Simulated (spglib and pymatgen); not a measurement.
Space group I4/mmm (No. 139); a = 3.874 Å, b = 3.874 Å, c = 9.513 Å, α = 90.00°, β = 90.00°, γ = 90.00°

```tsv
atom	site	symmetry	x	y	z
Sm	2a	4/mmm	0.0000	0.0000	0.0000
Co	4d	-4m2	0.0000	0.5000	0.2500
P	4e	4mm	0.0000	0.0000	0.3668
```

Problem. Compute the powder pattern for Co Kα radiation (λ = 1.79026 Å).

Solution. Simulated powder pattern, Co Kα, λ = 1.79026 Å (kinematic, ideal powder, no thermal factors, no anomalous dispersion; the 30 strongest lines at most, above 1 %, up to 2θ = 90°):

```json
[
 {"2θ (°)": "28.90", "d (Å)": "3.588", "I/Imax (%)": "48", "hkl": "(101)"},
 {"2θ (°)": "38.15", "d (Å)": "2.739", "I/Imax (%)": "7.9", "hkl": "(110)"},
 {"2θ (°)": "42.79", "d (Å)": "2.454", "I/Imax (%)": "61", "hkl": "(103)"},
 {"2θ (°)": "44.22", "d (Å)": "2.378", "I/Imax (%)": "16", "hkl": "(004)"},
 {"2θ (°)": "44.31", "d (Å)": "2.374", "I/Imax (%)": "100", "hkl": "(112)"},
 {"2θ (°)": "55.05", "d (Å)": "1.937", "I/Imax (%)": "41", "hkl": "(200)"},
 {"2θ (°)": "63.22", "d (Å)": "1.708", "I/Imax (%)": "16", "hkl": "(105)"},
 {"2θ (°)": "63.36", "d (Å)": "1.704", "I/Imax (%)": "12", "hkl": "(211)"},
 {"2θ (°)": "72.14", "d (Å)": "1.520", "I/Imax (%)": "26", "hkl": "(213)"},
 {"2θ (°)": "73.17", "d (Å)": "1.502", "I/Imax (%)": "15", "hkl": "(204)"},
 {"2θ (°)": "81.44", "d (Å)": "1.372", "I/Imax (%)": "20", "hkl": "(116)"},
 {"2θ (°)": "81.62", "d (Å)": "1.370", "I/Imax (%)": "13", "hkl": "(220)"},
 {"2θ (°)": "88.54", "d (Å)": "1.282", "I/Imax (%)": "2.0", "hkl": "(107)"},
 {"2θ (°)": "88.66", "d (Å)": "1.281", "I/Imax (%)": "14", "hkl": "(215)"},
 {"2θ (°)": "88.79", "d (Å)": "1.280", "I/Imax (%)": "2.6", "hkl": "(301)"}
]
```

Coordinates from mp-573563 of the Materials Project (computed, not measured). (spglib and pymatgen; tolerance 0.01 Å.)
